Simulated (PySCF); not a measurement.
Gas-phase reaction: BH2 + NH2 = H2BNH2

Method: PySCF energies plus ideal-gas RRHO corrections (1 bar). S°(298 K) at PBE0/def2-TZVP differs from the NASA 1993 table for BH2 (+14 J/mol/K); whether the harmonic model or the table's entry is off was not settled. † marks an energy on the PBE0/def2-TZVP geometry and frequencies; other levels use their own. MP2 and CCSD(T) freeze the core. 6-31G* has spherical d functions here. Open shells (unrestricted): BH2 (multiplicity 2), NH2 (multiplicity 2); the rest are closed-shell singlets. B3LYP is the form with VWN-RPA correlation. H2BNH2: computed as isolated molecules; such fragments, hydroxides, amides, oligomers or adducts are transient or little studied in the gas. MP2 isn't extrapolated to the basis-set limit; its ΔH°(298 K) is -604.0 kJ in def2-SVP and -602.5 kJ in def2-TZVPP. CCSD(T) isn't extrapolated to the basis-set limit; its ΔH°(298 K) is -585.9 kJ in def2-SVP and -580.2 kJ in def2-TZVPP. The harmonic model lacks anharmonicity and excited electronic states, which grow with temperature; levels with a mode under 35 cm⁻¹ are left out.

```json
[
 {"level": "B3LYP/6-31G*", "ΔE electronic, kJ": "-611", "ΔH°(298 K), kJ": "-582", "ΔS°(298 K), J/K": "-160", "ΔG°(1400 K), kJ": "-351"},
 {"level": "CCSD(T)/def2-SVP†", "ΔE electronic, kJ": "-615", "ΔH°(298 K), kJ": "-586", "ΔS°(298 K), J/K": "-161", "ΔG°(1400 K), kJ": "-355"},
 {"level": "HF/6-31G*", "ΔE electronic, kJ": "-477", "ΔH°(298 K), kJ": "-447", "ΔS°(298 K), J/K": "-161", "ΔG°(1400 K), kJ": "-215"},
 {"level": "HF/def2-TZVP†", "ΔE electronic, kJ": "-474", "ΔH°(298 K), kJ": "-444", "ΔS°(298 K), J/K": "-161", "ΔG°(1400 K), kJ": "-213"},
 {"level": "MP2/def2-SVP†", "ΔE electronic, kJ": "-633", "ΔH°(298 K), kJ": "-604", "ΔS°(298 K), J/K": "-161", "ΔG°(1400 K), kJ": "-373"},
 {"level": "PBE/def2-SVP", "ΔE electronic, kJ": "-644", "ΔH°(298 K), kJ": "-615", "ΔS°(298 K), J/K": "-161", "ΔG°(1400 K), kJ": "-385"},
 {"level": "PBE/def2-TZVP†", "ΔE electronic, kJ": "-625", "ΔH°(298 K), kJ": "-596", "ΔS°(298 K), J/K": "-161", "ΔG°(1400 K), kJ": "-364"},
 {"level": "PBE0/def2-QZVP†", "ΔE electronic, kJ": "-612", "ΔH°(298 K), kJ": "-583", "ΔS°(298 K), J/K": "-161", "ΔG°(1400 K), kJ": "-352"},
 {"level": "r2SCAN/def2-TZVP†", "ΔE electronic, kJ": "-599", "ΔH°(298 K), kJ": "-570", "ΔS°(298 K), J/K": "-161", "ΔG°(1400 K), kJ": "-339"},
 {"level": "ωB97M-V/def2-TZVP†", "ΔE electronic, kJ": "-632", "ΔH°(298 K), kJ": "-603", "ΔS°(298 K), J/K": "-161", "ΔG°(1400 K), kJ": "-372"}
]
```
ΔH° is lowest at PBE/def2-SVP and highest at HF/def2-TZVP†. No reference value is set beside these.
